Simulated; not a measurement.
# Direct or indirect: NaScTe2 (R-3m)

```cif
data_structure
_symmetry_space_group_name_H-M 'R-3m:H'
_symmetry_Int_Tables_number 166
_cell_length_a 4.2217
_cell_length_b 4.2217
_cell_length_c 22.5344
_cell_angle_alpha 90.000
_cell_angle_beta 90.000
_cell_angle_gamma 120.000
_cell_volume 347.82
loop_
_atom_site_label
_atom_site_type_symbol
_atom_site_symmetry_multiplicity
_atom_site_Wyckoff_symbol
_atom_site_fract_x
_atom_site_fract_y
_atom_site_fract_z
_atom_site_occupancy
Te1 Te 6 c 0.66667 0.33333 0.09323 1
Sc1 Sc 3 b 0.33333 0.66667 0.16667 1
Na1 Na 3 a 0.00000 0.00000 0.00000 1
```

Method: PBE, independent particles, without spin-orbit coupling, line width 0.15 eV (Gaussian). The band structure gives a fundamental gap of 0.66 eV. The spectrum of vertical transitions near the edge:

```tsv
E (eV)	Im ε, E ∥ xy	Im ε, E ∥ z
0.18	0.00	0.00
0.30	0.00	0.00
0.42	0.00	0.00
0.54	0.00	0.00
0.66	0.00	0.00
0.78	0.00	0.00
0.90	0.00	0.00
1.02	0.10	0.00
1.14	0.90	0.01
1.26	3.39	0.03
1.38	6.43	0.06
1.50	8.26	0.16
1.62	9.28	0.70
1.74	10.18	1.97
1.86	11.41	3.64
1.98	13.53	4.92
2.10	15.04	5.57
2.22	12.65	5.69
2.34	8.74	5.54
2.46	6.44	5.40
```

(1) Is the gap direct or indirect, and about where do vertical transitions set in?

Results:

(1) Indirect, by the band path, whose least direct gap is 1.21 eV. The curves fit this: they stay near zero above 0.66 eV and rise only from about 1.2 eV, though a forbidden direct transition would look alike. Lines are broadened by 0.15 eV, which spreads the edge, and phonons, which would give weak absorption from the fundamental gap up, are left out.

Run times and hardware (PBE, NaScTe2, 4 atoms, k-mesh 6×6×6, cutoff 420 eV), all on 4 threads of Arm Neoverse V1, shared host:

| run | dense mesh | wall time |
| --- | --- | --- |
| SCF and bands | – | 4.1 s |
| SCF and optical response | 10×10×10 | 90 s |

[Logs are printed without paths, hosts, clocks, repeated set-up lines and the standing remarks that a program may print on its own settings, such as how far it seeks lower states.]
